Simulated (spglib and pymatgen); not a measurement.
Er(NiB)2: a form to analyse

```
CELL_PARAMETERS angstrom
      4.16333    -2.58827     0.00000
      4.16333     2.58827     0.00000
     -4.08643     0.00000     5.45732
ATOMIC_POSITIONS crystal
  Er 0.11913 0.88087 0.25000
  Er 0.88087 0.11913 0.75000
  Ni 0.72124 0.53072 0.20026
  Ni 0.27876 0.46928 0.79974
  Ni 0.46928 0.27876 0.29974
  Ni 0.53072 0.72124 0.70026
  B  0.49700 0.84330 0.02467
  B  0.50300 0.15670 0.97533
  B  0.15670 0.50300 0.47533
  B  0.84330 0.49700 0.52467
```

Q: Convert this structure to an XYZ file.

A: 
```xyz
10
Lattice="4.1633 -2.5883 0.0000 4.1633 2.5883 0.0000 -4.0864 0.0000 5.4573" Properties=species:S:1:pos:R:3 pbc="T T T"
Er     3.1417     1.9716     1.3643
Er     1.0985    -1.9716     4.0930
Ni     4.3940    -0.4931     1.0929
Ni    -0.1537     0.4931     4.3644
Ni     1.8895    -0.4931     1.6358
Ni     2.3508     0.4931     3.8215
B      5.4793     0.8963     0.1346
B     -1.2391    -0.8963     5.3227
B      0.8041     0.8963     2.5940
B      3.4361    -0.8963     2.8633
```

Structure: Materials Project mp-1079335, relaxed with DFT. Analysis: spglib and pymatgen, 0.01 Å.
